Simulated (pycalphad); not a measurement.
An equivalent pycalphad script:

```python
from pycalphad import Database, equilibrium, calculate, variables as v
import numpy as np
db = Database('COST507.tdb')
comps = ['TI', 'AL', 'VA']
phases = ['AL11TI5', 'AL2TI', 'AL3M_D022', 'ALM_D019', 'ALTI', 'BCC_A2', 'FCC_A1', 'HCP_A3', 'LIQUID']
eq = equilibrium(db, comps, phases, {v.X('AL'): 0.042, v.T: np.arange(2100, 499, -75), v.P: 101325, v.N: 1}, output=['HM', 'SM'])
```

CALPHAD calculation (pycalphad, COST 507 light-alloy database (1999)), 1 atm. The data set is of 1999 and partly superseded. Phase fractions are per mole of atoms. Diffusion is slow at the low end, where real alloys seldom reach equilibrium.

Results at three of the temperatures:

```
T = 1800.00 K, P = 101325 Pa, N = 1 mol of atoms
G = -111760 J/mol, H = 46185 J/mol, S = 87.75 J/(mol K)  (SER reference)
chemical potentials (J/mol): Ti -108296, Al -190773
phase             fraction      x(Ti)      x(Al)
BCC_A2              1.0000     0.9580     0.0420
```

```
T = 1575.00 K, P = 101325 Pa, N = 1 mol of atoms
G = -92524 J/mol, H = 38525 J/mol, S = 83.21 J/(mol K)  (SER reference)
chemical potentials (J/mol): Ti -88950, Al -174047
phase             fraction      x(Ti)      x(Al)
BCC_A2              1.0000     0.9580     0.0420
```

```
T = 825.00 K, P = 101325 Pa, N = 1 mol of atoms
G = -38304 J/mol, H = 10446 J/mol, S = 59.09 J/(mol K)  (SER reference)
chemical potentials (J/mol): Ti -34201, Al -131870
phase             fraction      x(Ti)      x(Al)
HCP_A3              1.0000     0.9580     0.0420
```

Changes of the phase set, refined by bisection:

```tsv
T (K)	phases above	phases below
1956.0	liquid	bcc + liquid
1953.8	bcc + liquid	bcc
1215.9	bcc	bcc + hcp
1198.6	bcc + hcp	hcp
```

BCC_A2 is bcc; HCP_A3 is hcp.
